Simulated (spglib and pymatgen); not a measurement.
PrDy3: one structure

```cif
data_Dy6Pr2
_chemical_formula_sum 'Pr2 Dy6'
_space_group_name_H-M_alt 'P63/mmc'
_space_group_IT_number 194
_space_group_name_Hall '-P 6c 2c'
_cell_length_a 7.31263
_cell_length_b 7.31263
_cell_length_c 5.83434
_cell_angle_alpha 90.000
_cell_angle_beta 90.000
_cell_angle_gamma 120.000
loop_
_atom_site_label
_atom_site_type_symbol
_atom_site_symmetry_multiplicity
_atom_site_Wyckoff_symbol
_atom_site_fract_x
_atom_site_fract_y
_atom_site_fract_z
_atom_site_occupancy
Pr1 Pr 2 d 0.66667 0.33333 0.25000 1
Dy1 Dy 6 h 0.16400 0.32799 0.25000 1
```

Question: List the strongest reflections for Cu Kα1 radiation (λ = 1.54056 Å).

Answer: Simulated powder pattern, Cu Kα1, λ = 1.54056 Å (kinematic, ideal powder, no thermal factors, no anomalous dispersion; the 30 strongest lines at most, above 1 %, up to 2θ = 90°):

| 2θ (°) | I/Imax (%) | hkl |
|---|---|---|
| 28.16 | 23 | (2 0 -2 0) |
| 30.62 | 25 | (0002) |
| 32.14 | 100 | (2 0 -2 1) |
| 42.08 | 16 | (2 0 -2 2) |
| 49.84 | 20 | (2 2 -4 0) |
| 55.40 | 21 | (2 0 -2 3) |
| 58.22 | 3.1 | (4 0 -4 0) |
| 59.64 | 23 | (2 2 -4 2) |
| 60.55 | 16 | (4 0 -4 1) |
| 63.75 | 3.1 | (0004) |
| 67.22 | 4.0 | (4 0 -4 2) |
| 71.10 | 3.4 | (2 0 -2 4) |
| 77.71 | 7.9 | (4 0 -4 3) |
| 80.12 | 2.4 | (4 2 -6 0) |
| 82.14 | 14 | (4 2 -6 1) |
| 85.00 | 8.6 | (2 2 -4 4) |
| 88.16 | 4.0 | (4 2 -6 2) |
| 89.42 | 5.8 | (2 0 -2 5) |

Structure: Materials Project mp-1186524, relaxed with DFT. Worked out with spglib and pymatgen to 0.01 Å.
